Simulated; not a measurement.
Worked example: self-consistent single point of Rb2LiLaCl6 (P1, 10 atoms in the cell) in the unnamed code.

Level of theory: HSE06 (plane waves, PAW; the unnamed code).

```
CELL_PARAMETERS angstrom
      0.00000     5.36482     5.36482
      5.36482     0.00000     5.36482
      5.36482     5.36482     0.00000
ATOMIC_POSITIONS crystal
  Rb 0.75094 0.74859 0.75305
  Rb 0.25374 0.25196 0.26032
  Li 0.49882 0.50417 0.50134
  La 0.00111 0.00177 0.99481
  Cl 0.74369 0.26517 0.25029
  Cl 0.25193 0.74425 0.73572
  Cl 0.25404 0.73617 0.25488
  Cl 0.74411 0.25723 0.74451
  Cl 0.25740 0.25322 0.74091
  Cl 0.74422 0.73747 0.26418
```

Reference input (self-consistent single point, DFT, HSE06, plane waves, default PAW files): basis.ecutwfc = 30.9 Ry; kpoints.mp_grid.grid = 2 2 2; hamiltonian.xc = hse06; hamiltonian.pseudopotentials = {kind: paw}, with the files named one by one; scf.occupations.method = gaussian; scf.occupations.width = 0.0015 Ry. This run's input differs from it in these lines:

Input for the unnamed code:
```diff
@@ -18,3 +18,3 @@
 basis:
-  ecutwfc: 30.9 Ry
+  ecutwfc: 24.6 Ry
 kpoints:
```

The program printed (abridged):

```
   [... inner SCF lines left out ...]
SCF 1 stopped early in 3 iterations: F = -19487.584981 eV  dr2 = 1.19e-4
Functional: x = pbe(κ = 0.804, μ = 0.2195149727645171) + 0.25 (exact − pbe) at short range (hse, ω = 0.20786987370883472 Å⁻¹), c = pbe(β = 0.06672455060314922); HSE06 as pw.x's `hse` composes it (authors' and Libxc's form: `xc: wpbeh`)
Exchange kernel: α = 0.2500, screened, ω = 0.2079 Å⁻¹, Wigner–Seitz truncation, v(0) = 1018.3039 eV·Å³, q-mesh 2×2×2, nearest image of the exchange supercell L = 15.17 Å, pair-density grid 27×27×27, without the augmentation charges, whose exchange [...]
SCF 2 stopped early in 7 iterations: F = -19501.848828 eV  dr2 = 2.97e-6
hybrid outer 1: dexx = +1.824e-2 eV, tail = 5.02e-5 eV
Exchange kernel: α = 0.2500, screened, ω = 0.2079 Å⁻¹, Wigner–Seitz truncation, v(0) = 1018.3039 eV·Å³, q-mesh 2×2×2, nearest image of the exchange supercell L = 15.17 Å, pair-density grid 27×27×27, without the augmentation charges, whose exchange [...]
SCF 3 converged in 5 iterations: F = -19501.848260 eV  dr2 = 5.68e-9
hybrid outer 2: dexx = +1.314e-6 eV, tail = 3.27e-8 eV, Δε = 2.17e-3 eV (about 6.27e-5 eV left of the loop's levels), ΔF = 6.11e-3 eV/Å (tail 9.70e-4)
hybrid SCF converged: 2 outer / 12 inner (+3 warm-up), last move |dexx| = 1.31e-6 eV, tail = 3.27e-8 eV
Stability not checked (fock_operator)
Free energy (F): -19501.848260 eV
Frozen-core exchange: fock
Internal energy: -19501.848260 eV  (E = F + TS)
E sigma→0 (E₀):  -19501.848260 eV
Fermi energy:    3.851391 eV
--- Forces (eV/Å), atoms counted from 1 ---
  atom   1  Rb    -0.01311810     0.00313079     0.00057553
  atom   2  Rb    -0.00236940    -0.02314809     0.00047270
  atom   3  Li    -0.04413698    -0.02146700     0.02087224
  atom   4  La     0.12469823     0.19329928    -0.28972198
   [... lines left out ...]
  atom  10  Cl     0.02211442    -0.05762704     0.09403372
--- Stress (GPa, compression-positive) ---
       -0.375341      -0.006608      -0.021519
       -0.006608       0.142625       0.000212
       -0.021519       0.000212      -0.135213
  P = ⅓ Tr σ = -0.1226 GPa (-1.226 kbar)
  The stress holds the Pulay correction. Without it, at fixed plane waves, as pw.x and ABINIT print it: P = -0.2205 GPa
```

The run converged, with 15 iterations in all over 3 SCF loops. Against the reference run the free energy goes up by 1.6 meV/atom, the pressure stays at -0.12 GPa, the largest force stays at 0.370 eV/Å and the gap on the mesh stays at 6.279 eV.

The starting cell comes from a database of computed structures (which also holds hypothetical and non-ambient phases and stackings), without a prior relaxation at this level. Its atoms were displaced at random from the sites of space group no. 225. The unnamed code's pressure includes its estimate of the finite-basis (Pulay) stress. The cutoff lies below the one recommended for these files.

Cost on one core of a shared machine: roughly 2 min.
